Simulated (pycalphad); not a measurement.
CALPHAD calculation (pycalphad, COST 507 light-alloy database (1999)), 1 atm. These are 1990s assessments: newer ones move some temperatures and phases. Amounts are mole fractions of atoms.

Question: Give the equilibrium state of Al-37.8Cu (at.%) at 417 °C.

Answer: ALCU_THETA, fraction 0.731, with 33.3 Cu at.%; ALCU_ETA, fraction 0.269, with 50.1 Cu at.%.

Question: Give the equilibrium state of Al-37.8Cu (at.%) at 617 °C.

Answer: 
```
T = 890.00 K, P = 101325 Pa, N = 1 mol of atoms
G = -52278 J/mol, H = 11082 J/mol, S = 71.19 J/(mol K)  (SER reference)
chemical potentials (J/mol): Al -39951, Cu -72562
phase             fraction      x(Al)      x(Cu)
LIQUID              0.7657     0.6619     0.3381
ALCU_ETA            0.2343     0.4915     0.5085
```

Database names, with the compositions (at.%) that they take in these runs: ALCU_ETA: Cu 50 Al 49; ALCU_THETA: Al 67 Cu 33.
